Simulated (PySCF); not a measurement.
CH2O2S, SMILES `OC(=O)S` (S–C–O–H torsion 180°, O–C–S–H torsion 0°), neutral singlet in the gas phase. 

Z-matrix (Å, degrees):
```
C
O 1 1.1973
O 1 1.3483 2 124.72
H 3 0.9705 1 106.99 2 -0.03
S 1 1.7800 2 126.59 3 -180.00
H 5 1.3418 1 93.02 2 -0.06
```
Charge 0, spin multiplicity 1.

All levels are single points at this geometry (B3LYP-D3(BJ)/def2-TZVP); Pople sets use spherical d functions. Orbital energies aren't observables, and empty levels follow the basis.

B3LYP/6-311+G** in PySCF gives HOMO (eV) = -7.92.

Estimate the HOMO (eV) from each of these levels: B3LYP-D3(BJ)/def2-TZVP in PySCF; PBE-D3(BJ)/def2-TZVP in PySCF; BP86/6-31G* in PySCF; SVWN5/6-31G* in PySCF; HF/6-31G* in PySCF.


```json
[
 {"level": "B3LYP-D3(BJ)/def2-TZVP in PySCF", "HOMO (eV)": "-7.85"},
 {"level": "PBE-D3(BJ)/def2-TZVP in PySCF", "HOMO (eV)": "-6.80"},
 {"level": "BP86/6-31G* in PySCF", "HOMO (eV)": "-6.68"},
 {"level": "SVWN5/6-31G* in PySCF", "HOMO (eV)": "-6.68"},
 {"level": "HF/6-31G* in PySCF", "HOMO (eV)": "-11.02"}
]
```
